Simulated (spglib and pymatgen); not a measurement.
**HfTl₂PbSe₄ structure problem**

Space group C2/c (No. 15); a = 16.137 Å, b = 8.595 Å, c = 7.112 Å, α = 90.00°, β = 109.04°, γ = 90.00°

| atom | site | symmetry | x | y | z |
|---|---|---|---|---|---|
| Hf | 4e | 2 | 0.0000 | 0.1238 | 0.2500 |
| Tl | 8f | 1 | 0.2482 | 0.3738 | 0.2294 |
| Pb | 4e | 2 | 0.0000 | 0.6233 | 0.2500 |
| Se | 8f | 1 | 0.0973 | 0.1016 | 0.0039 |
| Se | 8f | 1 | 0.1074 | 0.3406 | 0.4645 |

### Question
Which lines does a powder of this crystal give with neutron radiation (λ = 1.5401 Å)?

### Answer
Simulated powder pattern, neutron, λ = 1.5401 Å (kinematic, ideal powder, no thermal factors, coherent scattering alone; the 30 strongest lines at most, above 1 %, up to 2θ = 90°):

```
2θ (°)  I/Imax (%)                  hkl
------  ----------  -------------------
11.59          5.6                (200)
29.06          100                (221)
29.09           50             (-4 0 2)
39.53           45             (-6 2 1)
41.14           22                (402)
42.00           22                (040)
43.57           45             (-2 2 3)
47.64           12                (800)
51.90           27             (-4 4 2)
54.54           14                (004)
58.46          5.9                (821)
60.25           19                (442)
60.30          9.2             (-8 0 4)
61.62          5.7            (-10 2 1)
65.36           12                (840)
65.40           12            (-10 2 3)
67.64           12                (623)
68.88           14                (261)
71.07          7.2             (10 2 1)
71.14           16                (044)
71.18           15             (-6 2 5)
74.56          7.8   (12 0 0)+(-12 2 1)
75.07           10             (-6 6 1)
76.20           10       (-8 4 4)+(660)
77.83           11             (-2 6 3)
79.40           12                (225)
81.09          6.3             (-4 0 6)
85.10          6.5  (-12 4 2)+(-13 3 2)
88.99          6.3            (-14 2 3)
89.47          7.6       (12 4 0)+(861)
```

The structure is the DFT-relaxed one (GGA, GGA+U or r2SCAN) of Materials Project entry mp-1189341. By spglib and pymatgen, symprec 0.01 Å.
